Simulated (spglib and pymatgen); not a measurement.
# Lu₅SbPd₂ in I4/mcm

Space group I4/mcm (No. 140); a = 7.531 Å, b = 7.531 Å, c = 13.356 Å, α = 90.00°, β = 90.00°, γ = 90.00°

```json
[
 {"atom": "Lu", "site": "16l", "symmetry": "..m", "x": "0.3451", "y": "0.1549", "z": "0.1428"},
 {"atom": "Lu", "site": "4c", "symmetry": "4/m..", "x": "0.0000", "y": "0.0000", "z": "0.0000"},
 {"atom": "Sb", "site": "4a", "symmetry": "422", "x": "0.0000", "y": "0.0000", "z": "0.2500"},
 {"atom": "Pd", "site": "8h", "symmetry": "m.2m", "x": "0.1374", "y": "0.3626", "z": "0.0000"}
]
```

Question: Do the factor-group analysis of the Γ-point phonons.

Answer: Point group 4/mmm, 16 atoms in the primitive cell, 48 modes. Γ = 3A1g + 3A2g + 2B1g + 3B2g + 5Eg + 2A1u + 5A2u + 3B1u + B2u + 8Eu. Acoustic: A2u + Eu. IR active: 4A2u + 7Eu. Raman active: 3A1g + 2B1g + 3B2g + 5Eg. Silent: 3A2g + 2A1u + 3B1u + B2u. (Labels as in phonopy's character tables, standard setting.)

Coordinates from mp-15846 of the Materials Project (computed, not measured). Worked out with spglib and pymatgen to 0.01 Å.
